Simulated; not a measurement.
# Structural relaxation of ThCu2P2 (P-3m1) (375 atoms)

How does ThCu2P2 (P-3m1) (375 atoms) relax, and what do bonds, charges and levels look like afterwards?

Calculated with an electronic-structure code; Kohn-Sham DFT, PBE, PAW (set soft_2), plane waves.

## 1. Set-up

The cell holds 375 atoms: 75 Th, 150 Cu and 150 P. Its edges and angles: a = 20.140 Å, b = 20.140 Å, c = 19.407 Å, α = 90.0°, β = 90.0°, γ = 120.0°. It derives from ThCu2P2 (P-3m1), repeated 5×5×3. ThCu2P2, space group P-3m1, structure from the Crystallography Open Database, 5 x 5 x 3 conventional cells; every coordinate displaced by a Gaussian of 0.02 Å.

Before any run, some limits are plain. The main run has no spin polarisation, so moments on Cu can't form in it, and no Hubbard term. The Brillouin zone is sampled at Γ only, in a cell whose shortest periodic width is 17 Å. No spin–orbit coupling is included, so levels derived from the heavy atoms are approximate.

## 2. Single point at the start

The forces at the start show how far the geometry lies from a minimum of this functional.

Contents of input.yaml:

```yaml
crystal:
  lattice:
    - [20.14, 0.0, 0.0]
    - [-10.07, 17.44175, 0.0]
    - [0.0, 0.0, 19.407]
  atoms:
    - { symbol: Th, position: [0.99833, 0.99766, 0.99908] }
    - { symbol: Cu, position: [0.06749, 0.13403, 0.21159] }
    - { symbol: Cu, position: [0.13288, 0.06639, 0.11942] }
    - { symbol: P, position: [0.06562, 0.13261, 0.08842] }
    - { symbol: P, position: [0.13353, 0.06707, 0.2474] }
    - { symbol: Th, position: [0.99929, 0.99968, 0.33302] }
    - { symbol: Cu, position: [0.06606, 0.13328, 0.54584] }
    - { symbol: Cu, position: [0.13404, 0.06668, 0.45564] }
    - { symbol: P, position: [0.06596, 0.1342, 0.42132] }
    - { symbol: P, position: [0.132, 0.06489, 0.57735] }
    - { symbol: Th, position: [0.99906, 0.99943, 0.66665] }
    - { symbol: Cu, position: [0.06669, 0.13267, 0.87911] }
    - { symbol: Cu, position: [0.13379, 0.06473, 0.78771] }
    - { symbol: P, position: [0.06181, 0.13214, 0.75536] }
    - { symbol: P, position: [0.13155, 0.06597, 0.91312] }
    - { symbol: Th, position: [0.00023, 0.20079, 0.00045] }
    - { symbol: Cu, position: [0.06726, 0.33335, 0.21245] }
    - { symbol: Cu, position: [0.13599, 0.26825, 0.12177] }
    - { symbol: P, position: [0.06634, 0.33471, 0.08966] }
    - { symbol: P, position: [0.13661, 0.26778, 0.24547] }
    - { symbol: Th, position: [0.99857, 0.19828, 0.33268] }
    - { symbol: Cu, position: [0.06541, 0.33278, 0.546] }
    - { symbol: Cu, position: [0.134, 0.26813, 0.45503] }
    - { symbol: P, position: [0.06594, 0.3329, 0.42333] }
    - { symbol: P, position: [0.13329, 0.26778, 0.58147] }
    - { symbol: Th, position: [0.00167, 0.20052, 0.66656] }
    - { symbol: Cu, position: [0.06729, 0.33371, 0.8785] }
    - { symbol: Cu, position: [0.13401, 0.26772, 0.78701] }
    - { symbol: P, position: [0.06555, 0.33086, 0.75394] }
    - { symbol: P, position: [0.13138, 0.26514, 0.91277] }
    - { symbol: Th, position: [0.00125, 0.39975, 0.00182] }
    - { symbol: Cu, position: [0.06656, 0.53277, 0.21173] }
    [... 337 atom lines left out ...]
    - { symbol: P, position: [0.93215, 0.86721, 0.57587] }
    - { symbol: Th, position: [0.79834, 0.7982, 0.66752] }
    - { symbol: Cu, position: [0.86638, 0.93342, 0.87891] }
    - { symbol: Cu, position: [0.93442, 0.86587, 0.78614] }
    - { symbol: P, position: [0.86688, 0.934, 0.75513] }
    - { symbol: P, position: [0.93143, 0.86576, 0.91057] }
kpoints:
  mp_grid: { grid: [1, 1, 1] }
hamiltonian:
  xc: pbe
scf:
  occupations: { method: fermi_dirac, width: 0.05 }
output:
  forces: true
  stress: true
  populations: true
  dos:
    method: { smearing: { sigma: 0.15 } }
    de: 0.1
    projected: { site_lists: { Cu: [Cu], P: [P], Th: [Th] } }
  eigenvalues: true
```

On the command line:

```console
dft run input.yaml --threads 5 --pin off --max-ram 81920MiB --backend cuda --events-out ev --progress --plain --runs-dir out
```

Numbers of over 12 decimals in the logs are rounded to 6 here.

What it wrote:

```text
Th: projections on atomic orbitals take those of the free atom [Xe 4f14 5d10] 5f0 6s2 6p6 6d2 7s2, of charge +0.00 (hamiltonian.pseudopotentials.projection_atoms); the dataset's partial waves leave at most 9.8e-5 of an orbital's norm unspanned inside its sphere
Engine: dft, x86_64-unknown-linux-gnu
Pseudopotentials: kind: paw
Pseudopotential: Th, paw, valence charge 12, recommended cutoff 420 eV (normal), Th.paw
Pseudopotential: Cu, paw, valence charge 19, recommended cutoff 420 eV (normal), Cu.paw
Pseudopotential: P, paw, valence charge 5, recommended cutoff 420 eV (normal), P.paw
[... 5 lines on functional and potentials left out ...]
device memory: the entry about to start is reckoned to put 39.3 GiB on a device that reports 78.6 GiB free
GPU FFT provider: cuFFT
GPU libraries: cuBLAS 13.8.2, cuFFT 12.4.0, cuSOLVER 12.3.4
Crystal: 375 atoms, lattice volume = 6817.230 Å³
Basis set: ecut = 420 eV, 133295 PW (Γ), exchange–correlation on 270×270×270 points (8 copies of the dense FFT grid, shifted against one another)
Bands: 2700, of which v1, the nominal top of the filled ones, is band 2250 counted from 1 (2249 counted from 0)
Symmetry: 1 space group operations
Space group: P1 (ITA 1), of the structure as read, at distance tolerance 1.9e-4 Å
k-points: 1
[... 7 lines on functional and potentials left out ...]
Initial density: superposition of atomic densities (neutral atoms: chi_scale 0, normalization atom), corrected by the library's trained network
Initial wavefunctions: pseudopotential atomic-orbital guess
GPU buffer pool allocated for 2460375 grid points (all kernels)
GPU transforms: local potential and band sums: pruned to the plane-wave sphere, on 135×135×135
Functional: x = pbe(κ = 0.804, μ = 0.219515), c = pbe(β = 0.066725)
SCF iter   1: F=—  HF=-2099946.017966 eV  |F-HF|=—  |Δ(HF+E_count)|=         —  Δρ=1.73e-3  dr2=1.73e-1  ethr=1.77e-3  ⟨swp⟩=7.0  Hψ=10849  notcnv=0  defer=10
preconditioner: auto → LDOS  [insulator: Δε(μ)=0.363 eV  Ē_g=7.678 eV  σ=0.050 eV  W_gap=0.94  n_scr=1904 (ndim 8)  ℏωp=25.2 eV  f_vac=0.013  D(μ)=6.29/eV (n_scr^D=8)  ε∞_Penn≈11.8  β→1.0]
SCF iter   2: F=—  HF=-2099946.247442 eV  |F-HF|=—  |Δ(HF+E_count)|=   2.29e-1  Δρ=1.15e-3  dr2=2.59e-1  ethr=3.84e-6  ⟨swp⟩=4.0  Hψ=7198  notcnv=0  defer=235
SCF iter   3: F=—  HF=-2099946.232440 eV  |F-HF|=—  |Δ(HF+E_count)|=   1.50e-2  Δρ=9.68e-4  dr2=1.08e-1  ethr=3.84e-6  ⟨swp⟩=2.0  Hψ=4030  notcnv=0  defer=235
SCF iter   4: F=—  HF=-2099946.200319 eV  |F-HF|=—  |Δ(HF+E_count)|=   3.21e-2  Δρ=4.36e-4  dr2=1.19e-2  ethr=2.40e-6  ⟨swp⟩=3.0  Hψ=4560  notcnv=0  defer=235
SCF iter   5: F=—  HF=-2099946.198204 eV  |F-HF|=—  |Δ(HF+E_count)|=   2.11e-3  Δρ=1.16e-4  dr2=2.13e-3  ethr=2.65e-7  ⟨swp⟩=2.0  Hψ=4690  notcnv=0  defer=235
SCF iter   6: F=—  HF=-2099946.198212 eV  |F-HF|=—  |Δ(HF+E_count)|=   7.71e-6  Δρ=2.26e-5  dr2=9.17e-5  ethr=4.74e-8  ⟨swp⟩=2.0  Hψ=3664  notcnv=0  defer=235
SCF iter   7: F=—  HF=-2099946.240805 eV  |F-HF|=—  |Δ(HF+E_count)|=   4.26e-2  Δρ=1.90e-5  dr2=3.89e-5  ethr=2.04e-9  ⟨swp⟩=2.0  Hψ=4136  notcnv=0  defer=144
SCF iter   8: F=—  HF=-2099946.240802 eV  |F-HF|=—  |Δ(HF+E_count)|=   3.02e-6  Δρ=7.39e-6  dr2=4.23e-6  ethr=8.64e-10  ⟨swp⟩=2.0  Hψ=4191  notcnv=0  defer=144
SCF iter   9: F=—  HF=-2099946.240802 eV  |F-HF|=—  |Δ(HF+E_count)|=   2.44e-7  Δρ=2.07e-6  dr2=2.49e-7  ethr=9.40e-11  ⟨swp⟩=2.0  Hψ=4625  notcnv=0  defer=144
SCF iter  10: F=-2099946.240802 eV  HF=-2099946.240802 eV  |F-HF|=4.66e-9  |Δ(HF+E_count)|=   1.09e-7  Δρ=1.03e-6  dr2=6.20e-8  ethr=2.22e-12  ⟨swp⟩=14.0  Hψ=11021  notcnv=0
SCF 1 converged in 10 iterations: F = -2099946.240802 eV  dr2 = 6.20e-8
  greatest PAW one-centre occupation: 1.000 electrons in one spin orbital (limit 2), on the Cu atom at site 206 (counted from 0), in its partial waves of l = 0
SCF converged after 10 iterations
Free energy (F): -2099946.240802 eV
Harris-Foulkes:  -2099946.240802 eV  (|F-HF|=4.66e-9)
Internal energy: -2099946.158582 eV  (E = F + TS)
E sigma→0 (E₀):  -2099946.199692 eV
Entropy (-TS):   -0.082220 eV (-0.219 meV/atom)
Fermi energy:    13.150989 eV
--- Per-component energies (eV) ---
  E_band       = -62685.686260
  E_kinetic    = 72638.580191
  E_local      = -881725.703654  (includes V_loc(G=0)·N_el)
  E_nonlocal   = 75693.519327
  E_hartree    = 391682.656068
  E_xc         = -51936.178803
  E_vxc        = -39916.638800  (∫ρ·V_xc dr)
  E_paw        = -1238684.035053  (= ΣΔE_a)
  E_vpaw       = -72740.690405  (= ΣTr[D̂ρ^β])
  E_aug_tail   = 0.039686  (compensation charges beyond the density's cutoff)
  E_ewald      = -467615.036345
  E_smearing   = -0.082220  (= −TS)
  E_closure    = -0.000000  (closes the sum)
  Σ components = -2099946.240802   (vs F -2099946.240802, Δ=0.00e0)
--- Forces (eV/Å), atoms counted from 1 ---
  atom   1  Th    -0.02777206     0.28321095     0.17128003
  atom   2  Cu     0.01465892    -0.01791992     0.07584847
  atom   3  Cu     0.05743095     0.09685563     0.11734142
  atom   4  P      0.18146321     0.09709267     0.03829992
  atom   5  P     -0.05504081    -0.04356659    -0.64128547
  atom   6  Th     0.09408818     0.12991903     0.02174996
  atom   7  Cu     0.07047399     0.03324997    -0.02208617
  atom   8  Cu    -0.11820292    -0.02967616    -0.18815943
  atom   9  P      0.16165197    -0.09833172     0.28765514
  atom  10  P      0.05988151     0.37633293     0.06684788
  atom  11  Th     0.10760185    -0.03999303    -0.07627043
  atom  12  Cu    -0.04625764     0.00256255    -0.01599837
  atom  13  Cu    -0.18335309     0.23159443     0.02863789
  atom  14  P      0.86917750     0.16861144     0.16972648
[...]
atom 374  P     -0.03370023    -0.27018267     0.23441054
  atom 375  P      0.26334182    -0.01857310    -0.22301362
  max |Σ_I F_I| component: 1.51e-5 eV/Å
--- Stress (GPa, compression-positive) ---
        0.190958       0.013517      -0.019774
        0.013517       0.177471      -0.024754
       -0.019774      -0.024754       0.730595
  P = ⅓ Tr σ = 0.3663 GPa (3.663 kbar)
--- Band table (eV) ---
  k-point 0: bands = ["-99.8619", "-99.8518", "-99.8472", "-99.8415", [... 2684 levels ...], "15.5488", "15.5499", "15.5511", "15.5538", "15.5550", "15.5573", "15.5584", "15.5690", "15.5728", "15.5766", "15.5775", "15.5791"]
--- Löwdin populations: 375 sites ---
  site symbol       q [e]
     0     Th     11.9474
     1     Cu     18.3411
     2     Cu     18.3438
[...]
374      P      5.5065
  spilling = 0.006148 (of n_electrons = 4500.000000)
```

Wall time 20 s (1 × NVIDIA H100 80GB HBM3 with 5 threads of AMD EPYC 7R13 (Zen 3), shared host); peak memory 5.3 GiB.

That memory is the host's; the program planned up to 39.3 GiB on the GPU.

Read from the output:

| Quantity | Value |
| --- | --- |
| free energy | -2099946.2408 eV |
| free energy per atom | -5599.8566 eV/atom |
| SCF cycles | 10 |
| pressure | 0.3663 GPa |
| r.m.s. force component | 0.1883 eV/Å |
| longest force | 0.9015 eV/Å |
| Fermi energy | 13.15 eV |
| spacing of highest filled and lowest empty level | 0.3544 eV |
| levels partly filled by over 2 per cent | 2 |
| spilling of the projection | 0.006148 |

The r.m.s. force component of 0.19 eV/Å and the pressure of 0.37 GPa set the starting point.

Length of the force by element:

```tsv
element	coordination	atoms	mean length of the force (eV/Å)	spread	least	most
Cu	all	150	0.144	0.0625	0.0386	0.304
P	all	150	0.356	0.165	0.0549	0.901
Th	all	75	0.389	0.154	0.0447	0.843
```

## 3. Relaxation

With the cell held, the atoms are moved downhill towards a nearby minimum.

input.yaml, the sections that differ from step 2:

```yaml
output:
  forces: true
relax:
  f_tol: 0.05
  max_steps: 200
# crystal, kpoints, hamiltonian, scf: as in step 2
```

What it wrote:

```text
[...]
GPU FFT provider: cuFFT
GPU libraries: cuBLAS 13.8.2, cuFFT 12.4.0, cuSOLVER 12.3.4
Crystal: 375 atoms, lattice volume = 6817.230 Å³
Basis set: ecut = 420 eV, 133295 PW (Γ), exchange–correlation on 270×270×270 points (8 copies of the dense FFT grid, shifted against one another)
Bands: 2700, of which v1, the nominal top of the filled ones, is band 2250 counted from 1 (2249 counted from 0)
Symmetry: 1 space group operations
[...]
k-points: 1
[...]
GPU buffer pool allocated for 2460375 grid points (all kernels)
[...]
SCF iter   1: F=—  HF=-2099946.018013 eV  |F-HF|=—  |Δ(HF+E_count)|=         —  Δρ=1.73e-3  dr2=1.73e-1  ethr=1.77e-3  ⟨swp⟩=7.0  Hψ=10849  notcnv=0  defer=10
[...]
SCF iter   7: F=-2099946.240769 eV  HF=-2099946.240805 eV  |F-HF|=3.65e-5  |Δ(HF+E_count)|=   6.80e-6  Δρ=1.89e-5  dr2=3.87e-5  ethr=1.39e-9  ⟨swp⟩=4.0  Hψ=6328  notcnv=0
SCF 1 converged in 7 iterations: F = -2099946.240769 eV  dr2 = 3.87e-5
[...]
relax step   1: F+E_penalty+E_count = -2099946.24076895 eV  Δ(F+E_penalty+E_count) = +0.000e0 eV  max|allowed force component| = 8.694e-1 eV/Å  Δτ_max = 0.0000 Å  (7 SCF iters, dr2 threshold 6.25e-5 eV, accepted)
[...]
relax step   2: F+E_penalty+E_count = -2099945.77632969 eV  Δ(F+E_penalty+E_count) = +4.644e-1 eV  max|allowed force component| = 1.803e0 eV/Å  Δτ_max = 0.1968 Å  (8 SCF iters, dr2 threshold 4.72e-5 eV, rejected (line search))
[...]
relax step   3: F+E_penalty+E_count = -2099948.18547189 eV  Δ(F+E_penalty+E_count) = -1.945e0 eV  max|allowed force component| = 1.504e-2 eV/Å  Δτ_max = 0.0901 Å  (11 SCF iters, accepted)
SCF converged after 11 iterations
Free energy (F): -2099948.185472 eV
[...]
Internal energy: -2099948.061386 eV  (E = F + TS)
E sigma→0 (E₀):  -2099948.123429 eV
Entropy (-TS):   -0.124086 eV (-0.331 meV/atom)
Fermi energy:    13.153433 eV
[...]
--- Forces (eV/Å), atoms counted from 1 ---
  atom   1  Th    -0.00477581     0.00176974     0.00044709
  atom   2  Cu    -0.00190329     0.00094296     0.00053326
  atom   3  Cu    -0.00279491    -0.00114319     0.00393048
  atom   4  P     -0.00168255    -0.00082250    -0.00094334
  atom   5  P     -0.00068472    -0.00417755    -0.00686562
  atom   6  Th     0.00515947     0.00674776    -0.00510754
  atom   7  Cu     0.00242324    -0.00069993    -0.00517775
  atom   8  Cu    -0.00192850    -0.00364943    -0.00000890
  atom   9  P      0.00594422    -0.00349191     0.00687851
  atom  10  P     -0.00201406     0.00272502    -0.00067489
  atom  11  Th     0.00025288     0.00378036     0.00094827
  atom  12  Cu     0.00053014     0.00332780    -0.00481822
  atom  13  Cu     0.00195717     0.00485629     0.00624239
  atom  14  P      0.00276075    -0.00095577     0.00016489
[...]
atom 374  P     -0.00160112    -0.00279928    -0.00107115
  atom 375  P      0.00406097     0.00042054    -0.00501211
  max |Σ_I F_I| component: 3.22e-5 eV/Å
--- Relaxed structure (3 steps of the walk, 2 accepted, 0 SCFs on fresh bases) ---
  F+E_penalty+E_count = -2099948.18547189 eV   max|allowed force component| = 1.504e-2 eV/Å
  atoms:
    - { symbol: Th, position: [1.000012, 1.000062, 0.999864] }
    - { symbol: Cu, position: [0.066476, 0.133046, 0.212983] }
    - { symbol: Cu, position: [0.133372, 0.066772, 0.120082] }
    - { symbol: P, position: [0.066643, 0.133422, 0.089267] }
[...]
- { symbol: P, position: [0.933266, 0.866757, 0.910471] }
```

Wall time 30 s (1 × NVIDIA H100 80GB HBM3 with 5 threads); peak memory 2.4 GiB.

That memory is the host's; the program planned up to 38.5 GiB on the GPU.

Relaxation path:

```tsv
step	energy less that of the first step (eV)	largest force component (eV/Å)
1	0.0000	0.8694
2	0.4644	1.8025
3	-1.9447	0.0150
```

Relaxation step 2 was tried and not accepted.

The atoms that moved most (Å):

```tsv
atom	dx	dy	dz	length
P14	0.087	0.023	0.011	0.090
P25	0.011	-0.018	-0.082	0.085
P94	0.026	-0.002	0.075	0.079
P345	0.032	0.002	-0.072	0.079
P280	0.030	-0.011	-0.071	0.078
Cu298	0.059	0.003	-0.049	0.077
Cu73	-0.006	-0.051	-0.056	0.076
P69	-0.016	-0.007	0.069	0.071
```

The relaxation changed the energy by -5.19 meV/atom, and atoms moved by 0.038 Å r.m.s., 0.09 Å at most.

## 4. Local order after relaxation

Bonds before and after, by the cutoffs listed below:

```tsv
pair	bonds before	bonds after	mean before (Å)	mean after (Å)	spread before (Å)	spread after (Å)
Cu-P	600	600	2.409	2.401	0.028	0.001
P-Th	450	450	2.890	2.901	0.029	0.001
```

Density 7.69 g/cm³, 18.18 Å³ an atom.

Pair distribution functions g(r), in bins of 0.2 Å:

```tsv
r (Å)	total	Cu-Cu	Cu-P	Cu-Th	P-P	P-Th	Th-Th
2.30	0.20	0.00	0.64	0.00	0.00	0.00	0.00
2.50	3.74	0.00	11.70	0.00	0.00	0.00	0.00
2.70	0.00	0.00	0.00	0.00	0.00	0.00	0.00
2.90	3.05	6.35	0.00	0.00	0.00	12.70	0.00
3.10	0.00	0.00	0.00	0.00	0.00	0.00	0.00
3.30	1.62	0.00	0.00	10.10	0.00	0.00	0.00
3.50	0.00	0.00	0.00	0.00	0.00	0.00	0.00
3.70	0.57	0.00	0.00	0.00	3.58	0.00	0.00
3.90	0.03	0.00	0.00	0.00	0.21	0.00	0.00
4.10	3.52	6.70	1.09	0.00	9.81	0.00	13.40
4.30	0.00	0.00	0.00	0.00	0.00	0.00	0.00
4.50	0.00	0.00	0.00	0.00	0.00	0.00	0.00
4.70	3.16	0.00	7.45	4.86	0.00	0.00	0.00
4.90	1.05	2.19	0.00	0.00	0.00	4.38	0.00
5.10	0.00	0.00	0.00	0.00	0.00	0.00	0.00
5.30	1.58	1.99	0.00	3.98	0.00	3.90	0.00
5.50	0.28	0.00	0.00	0.00	1.77	0.00	0.00
5.70	1.06	0.00	3.31	0.00	0.01	0.00	0.00
5.90	0.25	0.00	0.00	0.00	1.59	0.00	0.00
6.10	0.91	0.00	2.85	0.00	0.00	0.00	0.00
6.30	1.74	0.00	1.35	2.80	0.00	5.35	0.00
6.50	1.77	4.75	0.00	5.00	0.86	0.00	1.73
6.70	0.40	0.00	0.00	0.00	0.00	2.47	0.00
6.90	1.26	2.23	0.00	0.00	4.55	0.00	4.46
7.10	0.35	0.00	0.00	0.00	2.17	0.00	0.00
7.30	0.64	0.00	2.00	0.00	0.00	0.00	0.00
7.50	1.25	0.00	1.96	3.94	0.00	0.00	0.00
7.70	2.36	5.55	0.00	0.00	3.73	3.59	7.45
```

Bonds by pair of elements; cutoffs follow the first minimum of g(r), held within bounds set by covalent radii, and pairs that aren't listed don't count as bonded:

```tsv
pair A-B	cutoff (Å)	bonds	mean length (Å)	spread (Å)	shortest (Å)	B about A	A about B
Cu-P	2.83	600	2.40	0.001	2.40	4	4
P-Th	3.66	450	2.90	0.001	2.90	3	6
```

How many atoms have how many bonded neighbours:

```tsv
element	mean	4	6	7
Cu	4	150	0	0
P	7	0	0	150
Th	6	0	75	0
```

Bond angles, per cent of each kind in bins of 5°:

```tsv
angle (°)	Cu-P-Th	P-Th-P	Cu-P-Cu	P-Cu-P	Th-P-Th
75–80	50.0	0.0	50.0	0.0	0.0
80–85	0.0	0.0	0.0	0.0	0.0
85–90	0.0	40.0	0.0	0.0	100.0
90–95	0.0	40.0	0.0	0.0	0.0
95–100	0.0	0.0	0.0	0.0	0.0
100–105	0.0	0.0	0.0	50.0	0.0
105–110	0.0	0.0	0.0	0.0	0.0
110–115	0.0	0.0	50.0	50.0	0.0
115–120	0.0	0.0	0.0	0.0	0.0
120–125	0.0	0.0	0.0	0.0	0.0
125–130	25.0	0.0	0.0	0.0	0.0
130–135	0.0	0.0	0.0	0.0	0.0
135–140	0.0	0.0	0.0	0.0	0.0
140–145	0.0	0.0	0.0	0.0	0.0
145–150	0.0	0.0	0.0	0.0	0.0
150–155	0.0	0.0	0.0	0.0	0.0
155–160	25.0	0.0	0.0	0.0	0.0
160–165	0.0	0.0	0.0	0.0	0.0
165–170	0.0	0.0	0.0	0.0	0.0
170–175	0.0	0.0	0.0	0.0	0.0
175–180	0.0	20.0	0.0	0.0	0.0
```

Bond angles (no mean is given where the spread exceeds 20°):

```tsv
angle	count	mean (°)	spread (°)
Cu-P-Th	1800	-	-
P-Th-P	1125	-	-
Cu-P-Cu	900	94.8	19.2
P-Cu-P	900	109	4.8
Th-P-Th	450	87.9	0
```

First main peaks of g(r), for some of the pairs, lie near 2.93 Å (Cu-Cu), 2.42 Å (Cu-P), 3.28 Å (Cu-Th), 2.92 Å (P-Th) and 4.03 Å (Th-Th). With the cutoffs above, all Cu atoms have 4, all P atoms have 7 and all Th atoms have 6 bonded neighbours.

(Part 1 of 2 ends here.)

[Logs are printed without paths, hosts, clocks, repeated set-up lines and the standing remarks that a program may print on its own settings, such as how far it seeks lower states.]

[Hosts, paths, dates, database ids (printed as entryN), source tags and the programs' standing remarks are cut or masked in the printed files.]
